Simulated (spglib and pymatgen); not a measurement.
Total pair distribution g(r) of the ideal crystal, all pairs weighted alike, broadened by a Gaussian of σ = 0.08 Å:

```
r (Å) | g(r)
      1.0 |  0.00
      1.1 |  0.03
      1.2 | #### 0.42
      1.3 | ################## 1.99
      1.4 | ############################## 3.24
      1.5 | ################## 1.94
      1.6 | ### 0.37
      1.7 |  0.02
      1.8 |  0.00
      1.9 |  0.00
      2.0 |  0.00
      2.1 |  0.03
      2.2 | ### 0.34
      2.3 | ############ 1.28
      2.4 | ################# 1.88
      2.5 | ################ 1.73
      2.6 | ######### 0.99
      2.7 | ####### 0.70
      2.8 | ######### 1.01
      2.9 | ####### 0.76
      3.0 | ###### 0.68
      3.1 | ######### 0.94
      3.2 | ######### 0.96
      3.3 | ######### 1.01
      3.4 | ########### 1.23
      3.5 | ################ 1.68
      3.6 | ############## 1.54
      3.7 | ############ 1.27
      3.8 | ########## 1.08
      3.9 | ######### 0.96
      4.0 | ########### 1.14
      4.1 | ######### 0.99
      4.2 | ####### 0.76
      4.3 | ######## 0.83
      4.4 | ########## 1.10
      4.5 | ######## 0.86
      4.6 | ###### 0.69
      4.7 | ######### 1.00
      4.8 | ########### 1.23
      4.9 | ############ 1.26
      5.0 | ####### 0.80
      5.1 | ###### 0.68
      5.2 | ####### 0.77
      5.3 | ####### 0.76
      5.4 | ####### 0.74
      5.5 | ######### 0.92
      5.6 | ######### 0.93
      5.7 | ######## 0.91
      5.8 | ######### 0.95
      5.9 | ########## 1.08
      6.0 | ########### 1.23
```

Question: Which structure gives this pair distribution?
(A) SmCoO3, Pnma (No. 62), a = 5.3801 Å, b = 7.4923 Å, c = 5.2555 Å, α = β = γ = 90.00°
(B) Sm(BO2)3, C2/c (No. 15), a = 9.7113 Å, b = 8.0554 Å, c = 6.2715 Å, α = γ = 90.00°, β = 126.23°
(C) SmTiO3, Pnma (No. 62), a = 5.7483 Å, b = 7.7906 Å, c = 5.4358 Å, α = β = γ = 90.00°

Answer: B, Sm(BO2)3, C2/c (No. 15), a = 9.7113 Å, b = 8.0554 Å, c = 6.2715 Å, α = γ = 90.00°, β = 126.23°

Other candidates: SmCoO3, DFT-relaxed, Materials Project mp-20016; SmTiO3, DFT-relaxed, Materials Project mp-22416.

Structure: Materials Project mp-11709, relaxed with DFT. (spglib and pymatgen; tolerance 0.01 Å.)
